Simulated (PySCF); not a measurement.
Gas-phase reaction: GeH4 + SiH4 + O2 → H3SiGeH3 + 2 OH

Energies from PySCF, thermal terms from the rigid-rotor harmonic-oscillator model, ideal gas at 1 bar. † marks an energy on the PBE0/def2-TZVP geometry and frequencies. MP2 and CCSD(T) freeze the core. Open shells (unrestricted): O2 (multiplicity 3), OH (multiplicity 2, electronic degeneracy 4); the rest are closed-shell singlets. Spin-orbit splitting is ignored; it lowers the true energy and changes the entropy of OH. Ge: all electrons, no relativistic terms. MP2 isn't extrapolated to the basis-set limit; its ΔH°(298 K) is 129.6 kJ in def2-SVP and 96.7 kJ in def2-TZVPP. CCSD(T) isn't extrapolated to the basis-set limit; its ΔH°(298 K) is 104.7 kJ in def2-SVP and 72.5 kJ in def2-TZVPP. The harmonic model lacks anharmonicity and excited electronic states, which grow with temperature; levels with a mode under 35 cm⁻¹ are left out. Internal rotation in H3SiGeH3 is treated as a harmonic vibration of one conformer, which makes the entropy rough.

| level | ΔE electronic, kJ | ΔH°(298 K), kJ | ΔS°(298 K), J/K | ΔG°(1800 K), kJ |
|---|---|---|---|---|
| BLYP/def2-TZVP† | 128 | 132 | 34 | 45 |
| CCSD(T)/def2-SVP† | 101 | 105 | 34 | 18 |
| MP2/def2-SVP† | 126 | 130 | 34 | 43 |
| r2SCAN/def2-TZVP† | 96 | 100 | 34 | 13 |
| LDA/def2-TZVP† | 178 | 181 | 34 | 95 |
| ωB97M-V/def2-TZVP† | 89 | 93 | 34 | 6 |
ΔH° is lowest at ωB97M-V/def2-TZVP† and highest at LDA/def2-TZVP†. No reference value is set beside these.
